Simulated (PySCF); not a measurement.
Gas-phase reaction: 2 CH₃SiCl₃ + CH₃SiH₂ + C₃H₄ (propyne) = 3 C₂H₃Cl + 3 SiH₂Cl

Method: PySCF energies plus ideal-gas RRHO corrections (1 bar). † marks an energy on the PBE0/def2-TZVP geometry and frequencies; other levels use their own. MP2 freezes the core. 6-31G* has spherical d functions here. Open shells (unrestricted): CH₃SiH₂ (multiplicity 2), SiH₂Cl (multiplicity 2); the rest are closed-shell singlets. B3LYP is the form with VWN-RPA correlation. CH₃SiH₂, SiH₂Cl: computed as isolated molecules; such fragments, hydroxides, amides, oligomers or adducts are transient or little studied in the gas. MP2 isn't extrapolated to the basis-set limit; its ΔH°(298 K) is 965.7 kJ in def2-SVP and 1000.0 kJ in def2-TZVPP. The harmonic model lacks anharmonicity and excited electronic states, which grow with temperature; levels with a mode under 35 cm⁻¹ are left out. Internal rotation in CH₃SiCl₃, CH₃SiH₂ is treated as a harmonic vibration of one conformer, which makes the entropy rough.

| level | ΔE electronic, kJ | ΔH°(298 K), kJ | ΔS°(298 K), J/K | ΔG°(1800 K), kJ |
|---|---|---|---|---|
| B3LYP/6-31G* | 893 | 854 | 363 | 241 |
| B3LYP/def2-TZVP† | 909 | 872 | 362 | 264 |
| HF/6-31G* | 857 | 821 | 370 | 200 |
| M06-2X/def2-TZVP† | 984 | 947 | 362 | 339 |
| MP2/def2-TZVPP† | 1037 | 1000 | 362 | 392 |
| PBE/def2-SVP | 920 | 881 | 360 | 276 |
| PBE0/def2-SVP† | 966 | 929 | 362 | 320 |
| PBE0/def2-TZVP | 958 | 921 | 362 | 313 |
| r2SCAN/def2-TZVP† | 969 | 932 | 362 | 324 |
| LDA/def2-TZVP† | 1010 | 973 | 362 | 365 |
| ωB97M-V/def2-TZVP† | 1013 | 976 | 362 | 368 |
ΔH° is lowest at HF/6-31G* and highest at MP2/def2-TZVPP†. No reference value is set beside these.
